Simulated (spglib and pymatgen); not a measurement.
The cell below is in an arbitrary setting: basis, origin, orientation and order of atoms are not standard.

```cif
data_As2Ca4O
_chemical_formula_sum 'As2 Ca4 O1'
_space_group_name_H-M_alt 'P 1'
_space_group_IT_number 1
_cell_length_a 15.40645
_cell_length_b 10.53599
_cell_length_c 16.06318
_cell_angle_alpha 27.820
_cell_angle_beta 163.560
_cell_angle_gamma 136.982
loop_
_space_group_symop_operation_xyz
  'x, y, z'
loop_
_atom_site_label
_atom_site_type_symbol
_atom_site_fract_x
_atom_site_fract_y
_atom_site_fract_z
_atom_site_occupancy
As1 As 0.02903 0.76114 0.54292 1
As2 As 0.75531 0.76114 0.54292 1
Ca1 Ca 0.89217 0.76114 0.04292 1
Ca2 Ca 0.56357 0.76114 0.54292 1
Ca3 Ca 0.39217 0.76114 0.04292 1
Ca4 Ca 0.22077 0.76114 0.54292 1
O1 O 0.39217 0.76114 0.54292 1
```

Task: Reduce this cell to its standard setting and name the space group.

Result: Tetragonal, point group 4/mmm, Pearson symbol tI14; the primitive cell holds 7 atoms. Sites, in one of the equivalent choices of origin:

Space group I4/mmm (No. 139); a = b = 4.5461 Å, c = 15.4064 Å, α = β = γ = 90.00°

```json
[
 {"atom": "Ca", "site": "4e", "symmetry": "4mm", "x": "0.0000", "y": "0.0000", "z": "0.3286"},
 {"atom": "Ca", "site": "4c", "symmetry": "mmm.", "x": "0.0000", "y": "0.5000", "z": "0.0000"},
 {"atom": "As", "site": "4e", "symmetry": "4mm", "x": "0.0000", "y": "0.0000", "z": "0.1369"},
 {"atom": "O", "site": "2b", "symmetry": "4/mmm", "x": "0.0000", "y": "0.0000", "z": "0.5000"}
]
```

The structure is the DFT-relaxed one (GGA, GGA+U or r2SCAN) of Materials Project entry mp-8789. By spglib and pymatgen, symprec 0.01 Å.
